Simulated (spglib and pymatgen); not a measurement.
# SiO2 in Fddd

Space group Fddd, origin choice 1 (No. 70); a = 4.719 Å, b = 9.433 Å, c = 14.726 Å, α = β = γ = 90.00°

```json
[
 {"atom": "Si", "site": "16g", "symmetry": "..2", "x": "0.0000", "y": "0.0000", "z": "0.3132"},
 {"atom": "O", "site": "16d", "symmetry": "-1", "x": "0.6250", "y": "0.6250", "z": "0.6250"},
 {"atom": "O", "site": "16f", "symmetry": ".2.", "x": "0.0000", "y": "0.1866", "z": "0.0000"}
]
```

Q: List all atoms of the conventional cell.

A: 48 atoms, in fractional coordinates:

```json
[
 {"atom": "Si", "x": "0.0000", "y": "0.0000", "z": "0.3132"},
 {"atom": "Si", "x": "0.0000", "y": "0.0000", "z": "0.6868"},
 {"atom": "Si", "x": "0.0000", "y": "0.5000", "z": "0.1868"},
 {"atom": "Si", "x": "0.0000", "y": "0.5000", "z": "0.8132"},
 {"atom": "Si", "x": "0.2500", "y": "0.2500", "z": "0.5632"},
 {"atom": "Si", "x": "0.2500", "y": "0.2500", "z": "0.9368"},
 {"atom": "Si", "x": "0.2500", "y": "0.7500", "z": "0.0632"},
 {"atom": "Si", "x": "0.2500", "y": "0.7500", "z": "0.4368"},
 {"atom": "Si", "x": "0.5000", "y": "0.0000", "z": "0.1868"},
 {"atom": "Si", "x": "0.5000", "y": "0.0000", "z": "0.8132"},
 {"atom": "Si", "x": "0.5000", "y": "0.5000", "z": "0.3132"},
 {"atom": "Si", "x": "0.5000", "y": "0.5000", "z": "0.6868"},
 {"atom": "Si", "x": "0.7500", "y": "0.2500", "z": "0.0632"},
 {"atom": "Si", "x": "0.7500", "y": "0.2500", "z": "0.4368"},
 {"atom": "Si", "x": "0.7500", "y": "0.7500", "z": "0.5632"},
 {"atom": "Si", "x": "0.7500", "y": "0.7500", "z": "0.9368"},
 {"atom": "O", "x": "0.1250", "y": "0.1250", "z": "0.6250"},
 {"atom": "O", "x": "0.1250", "y": "0.3750", "z": "0.8750"},
 {"atom": "O", "x": "0.1250", "y": "0.6250", "z": "0.1250"},
 {"atom": "O", "x": "0.1250", "y": "0.8750", "z": "0.3750"},
 {"atom": "O", "x": "0.3750", "y": "0.1250", "z": "0.8750"},
 {"atom": "O", "x": "0.3750", "y": "0.3750", "z": "0.6250"},
 {"atom": "O", "x": "0.3750", "y": "0.6250", "z": "0.3750"},
 {"atom": "O", "x": "0.3750", "y": "0.8750", "z": "0.1250"},
 {"atom": "O", "x": "0.6250", "y": "0.1250", "z": "0.1250"},
 {"atom": "O", "x": "0.6250", "y": "0.3750", "z": "0.3750"},
 {"atom": "O", "x": "0.6250", "y": "0.6250", "z": "0.6250"},
 {"atom": "O", "x": "0.6250", "y": "0.8750", "z": "0.8750"},
 {"atom": "O", "x": "0.8750", "y": "0.1250", "z": "0.3750"},
 {"atom": "O", "x": "0.8750", "y": "0.3750", "z": "0.1250"},
 {"atom": "O", "x": "0.8750", "y": "0.6250", "z": "0.8750"},
 {"atom": "O", "x": "0.8750", "y": "0.8750", "z": "0.6250"},
 {"atom": "O", "x": "0.0000", "y": "0.1866", "z": "0.0000"},
 {"atom": "O", "x": "0.0000", "y": "0.3134", "z": "0.5000"},
 {"atom": "O", "x": "0.0000", "y": "0.6866", "z": "0.5000"},
 {"atom": "O", "x": "0.0000", "y": "0.8134", "z": "0.0000"},
 {"atom": "O", "x": "0.2500", "y": "0.0634", "z": "0.2500"},
 {"atom": "O", "x": "0.2500", "y": "0.4366", "z": "0.2500"},
 {"atom": "O", "x": "0.2500", "y": "0.5634", "z": "0.7500"},
 {"atom": "O", "x": "0.2500", "y": "0.9366", "z": "0.7500"},
 {"atom": "O", "x": "0.5000", "y": "0.1866", "z": "0.5000"},
 {"atom": "O", "x": "0.5000", "y": "0.3134", "z": "0.0000"},
 {"atom": "O", "x": "0.5000", "y": "0.6866", "z": "0.0000"},
 {"atom": "O", "x": "0.5000", "y": "0.8134", "z": "0.5000"},
 {"atom": "O", "x": "0.7500", "y": "0.0634", "z": "0.7500"},
 {"atom": "O", "x": "0.7500", "y": "0.4366", "z": "0.7500"},
 {"atom": "O", "x": "0.7500", "y": "0.5634", "z": "0.2500"},
 {"atom": "O", "x": "0.7500", "y": "0.9366", "z": "0.2500"}
]
```

Coordinates from mp-555483 of the Materials Project (computed, not measured). Worked out with spglib and pymatgen to 0.01 Å.
